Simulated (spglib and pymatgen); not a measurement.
**CePt2: a form to analyse**

Here is the system:

```
CELL_PARAMETERS angstrom
      0.00000     3.88086     3.88086
      3.88086     0.00000     3.88086
      3.88086     3.88086     0.00000
ATOMIC_POSITIONS crystal
  Ce 0.00000 0.00000 0.00000
  Ce 0.25000 0.25000 0.25000
  Pt 0.12500 0.62500 0.62500
  Pt 0.62500 0.62500 0.12500
  Pt 0.62500 0.12500 0.62500
  Pt 0.62500 0.62500 0.62500
```

Question: Find the space group, the conventional cell and the occupied Wyckoff positions.

Answer: Cubic, point group m-3m, Pearson symbol cF24, cubic Laves (MgCu2 type) structure; the primitive cell holds 6 atoms. Sites, in one of the equivalent choices of origin:

Space group Fd-3m, origin choice 1 (No. 227); a = 7.762 Å, b = 7.762 Å, c = 7.762 Å, α = 90.00°, β = 90.00°, γ = 90.00°

```tsv
atom	site	symmetry	x	y	z
Ce	8b	-43m	0.5000	0.5000	0.5000
Pt	16c	.-3m	0.1250	0.1250	0.1250
```

Structure: Materials Project mp-2109, relaxed with DFT. Worked out with spglib and pymatgen to 0.01 Å.
